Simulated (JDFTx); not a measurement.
An input for JDFTx (a modified build) (Co(110), linear PCM (GLSSA13), water, 1 M NaF; bohr, hartree) and the course of its log:

```
lattice \
  6.6391936909 0.0000000000 0.0000000000 \
  0.0000000000 4.6946188891 0.0000000000 \
  0.0000000000 0.0000000000 39.6842486171
coords-type Lattice
ion Co 0.0000000000 0.0000000000 -0.1182993010 0
ion Co 0.5000000000 0.5000000000 -0.0591496510 0
ion Co 0.0000000000 0.0000000000 0.0000000000 0
ion Co 0.5000000000 0.5000000000 0.0591496510 0
ion Co 0.0000000000 0.0000000000 0.1182993010 0
ion-species pseudo/co_pbe_v1.2.upf
elec-cutoff 20 100
elec-ex-corr gga-PBE
coulomb-interaction Slab 001
coulomb-truncation-embed 0 0 0
kpoint-folding 8 10 1
elec-smearing Fermi 0.005
elec-n-bands 58
spintype z-spin
elec-initial-magnetization 8.5 no
initial-magnetic-moments Co 1.7 1.7 1.7 1.7 1.7
electronic-scf nIterations 100 energyDiffThreshold 1e-08 mixFraction 0.3
fluid LinearPCM
pcm-variant GLSSA13
fluid-solvent H2O
fluid-cation Na+ 1
fluid-anion F- 1
fluid-minimize nIterations 400 knormThreshold 1e-11
wavefunction read 005_vac.wfns
elec-initial-eigenvals 005_vac.eigenvals
dump-name 005_f0.$VAR
dump End State Ecomponents EigStats BandEigs Forces ElecDensity IonicPositions Fillings Kpoints Dtot FluidDebug BoundCharge FluidDensity
```

```
[one cycle in 5 is shown, and the last three; fluid-solver lines are left out]
	FillingsUpdate:  mu: -0.150510506  nElectrons: 85.000000  magneticMoment: [ Abs: 9.77358  Tot: +8.99374 ]
SCF: Cycle:  0   F: -743.403914918495502   dF: +2.854e-04   |Residual|: 1.066e-02   |deigs|: 4.634e-05
	FillingsUpdate:  mu: -0.149188037  nElectrons: 85.000000  magneticMoment: [ Abs: 9.77531  Tot: +8.99384 ]
SCF: Cycle:  5   F: -743.404241686076148   dF: -6.001e-06   |Residual|: 1.830e-03   |deigs|: 1.024e-04
	FillingsUpdate:  mu: -0.148133988  nElectrons: 85.000000  magneticMoment: [ Abs: 9.77569  Tot: +8.99463 ]
SCF: Cycle: 10   F: -743.404246115921410   dF: -8.943e-08   |Residual|: 1.417e-04   |deigs|: 2.305e-04
	FillingsUpdate:  mu: -0.148064488  nElectrons: 85.000000  magneticMoment: [ Abs: 9.77590  Tot: +8.99537 ]
SCF: Cycle: 15   F: -743.404246266875361   dF: -4.562e-08   |Residual|: 5.236e-05   |deigs|: 7.378e-05
	FillingsUpdate:  mu: -0.148075071  nElectrons: 85.000000  magneticMoment: [ Abs: 9.77582  Tot: +8.99558 ]
SCF: Cycle: 20   F: -743.404246275861396   dF: -2.567e-08   |Residual|: 1.987e-05   |deigs|: 8.178e-05
	FillingsUpdate:  mu: -0.148027858  nElectrons: 85.000000  magneticMoment: [ Abs: 9.77585  Tot: +8.99560 ]
SCF: Cycle: 25   F: -743.404246216940692   dF: +5.267e-08   |Residual|: 1.618e-04   |deigs|: 1.228e-04
	FillingsUpdate:  mu: -0.148065592  nElectrons: 85.000000  magneticMoment: [ Abs: 9.77585  Tot: +8.99555 ]
SCF: Cycle: 30   F: -743.404246273894955   dF: -6.449e-09   |Residual|: 6.597e-05   |deigs|: 4.279e-05
	FillingsUpdate:  mu: -0.148048390  nElectrons: 85.000000  magneticMoment: [ Abs: 9.77584  Tot: +8.99555 ]
SCF: Cycle: 35   F: -743.404246270536987   dF: -1.336e-07   |Residual|: 8.999e-05   |deigs|: 3.435e-05
	FillingsUpdate:  mu: -0.148077837  nElectrons: 85.000000  magneticMoment: [ Abs: 9.77585  Tot: +8.99555 ]
SCF: Cycle: 40   F: -743.404246138756548   dF: +1.304e-07   |Residual|: 2.638e-04   |deigs|: 3.806e-05
	FillingsUpdate:  mu: -0.148050618  nElectrons: 85.000000  magneticMoment: [ Abs: 9.77585  Tot: +8.99555 ]
SCF: Cycle: 45   F: -743.404246282381905   dF: -8.934e-09   |Residual|: 2.242e-05   |deigs|: 1.014e-04
	FillingsUpdate:  mu: -0.148057865  nElectrons: 85.000000  magneticMoment: [ Abs: 9.77585  Tot: +8.99554 ]
SCF: Cycle: 50   F: -743.404246270454109   dF: +8.750e-10   |Residual|: 9.566e-05   |deigs|: 3.891e-05
	FillingsUpdate:  mu: -0.148052326  nElectrons: 85.000000  magneticMoment: [ Abs: 9.77585  Tot: +8.99554 ]
SCF: Cycle: 55   F: -743.404246262403035   dF: -1.690e-07   |Residual|: 1.220e-04   |deigs|: 4.774e-05
	FillingsUpdate:  mu: -0.148062201  nElectrons: 85.000000  magneticMoment: [ Abs: 9.77585  Tot: +8.99554 ]
SCF: Cycle: 60   F: -743.404246279563381   dF: -3.934e-08   |Residual|: 3.155e-05   |deigs|: 2.561e-05
	FillingsUpdate:  mu: -0.148046238  nElectrons: 85.000000  magneticMoment: [ Abs: 9.77585  Tot: +8.99554 ]
SCF: Cycle: 65   F: -743.404246208614722   dF: +5.440e-08   |Residual|: 1.893e-04   |deigs|: 1.296e-05
	FillingsUpdate:  mu: -0.148060009  nElectrons: 85.000000  magneticMoment: [ Abs: 9.77585  Tot: +8.99555 ]
SCF: Cycle: 70   F: -743.404246222355937   dF: +4.024e-08   |Residual|: 1.679e-04   |deigs|: 1.578e-05
	FillingsUpdate:  mu: -0.148039394  nElectrons: 85.000000  magneticMoment: [ Abs: 9.77585  Tot: +8.99554 ]
SCF: Cycle: 75   F: -743.404246263912228   dF: -4.451e-08   |Residual|: 1.097e-04   |deigs|: 3.084e-05
	FillingsUpdate:  mu: -0.148036044  nElectrons: 85.000000  magneticMoment: [ Abs: 9.77585  Tot: +8.99554 ]
SCF: Cycle: 80   F: -743.404246266669588   dF: -1.117e-07   |Residual|: 8.481e-05   |deigs|: 3.175e-05
	FillingsUpdate:  mu: -0.148045237  nElectrons: 85.000000  magneticMoment: [ Abs: 9.77586  Tot: +8.99555 ]
SCF: Cycle: 85   F: -743.404246252488520   dF: -2.943e-08   |Residual|: 1.498e-04   |deigs|: 1.548e-05
	FillingsUpdate:  mu: -0.148038985  nElectrons: 85.000000  magneticMoment: [ Abs: 9.77585  Tot: +8.99553 ]
SCF: Cycle: 90   F: -743.404246202646959   dF: +5.956e-08   |Residual|: 2.111e-04   |deigs|: 3.714e-05
	FillingsUpdate:  mu: -0.148078942  nElectrons: 85.000000  magneticMoment: [ Abs: 9.77586  Tot: +8.99554 ]
SCF: Cycle: 95   F: -743.404245868759858   dF: +3.665e-07   |Residual|: 4.120e-04   |deigs|: 3.205e-05
	FillingsUpdate:  mu: -0.148036637  nElectrons: 85.000000  magneticMoment: [ Abs: 9.77586  Tot: +8.99555 ]
SCF: Cycle: 97   F: -743.404246157943817   dF: +7.630e-08   |Residual|: 2.492e-04   |deigs|: 2.488e-05
	FillingsUpdate:  mu: -0.148055717  nElectrons: 85.000000  magneticMoment: [ Abs: 9.77585  Tot: +8.99554 ]
SCF: Cycle: 98   F: -743.404246256408669   dF: -9.846e-08   |Residual|: 1.341e-04   |deigs|: 2.002e-05
	FillingsUpdate:  mu: -0.148049295  nElectrons: 85.000000  magneticMoment: [ Abs: 9.77585  Tot: +8.99554 ]
SCF: Cycle: 99   F: -743.404246239203644   dF: +1.721e-08   |Residual|: 1.506e-04   |deigs|: 7.460e-06
SCF: None of the convergence criteria satisfied after 100 iterations.
IonicMinimize: Iter:   0  F: -743.404246239203644  |grad|_K:  0.000e+00
IonicMinimize: Converged (|grad|_K<1.000000e-04).
```

This run gave no converged result. The loop ran out of cycles short of its threshold. It has stalled and not diverged: the last ten energies span 4e-07 Ha, so the total is near its end, but levels, forces and charges aren't shown converged.
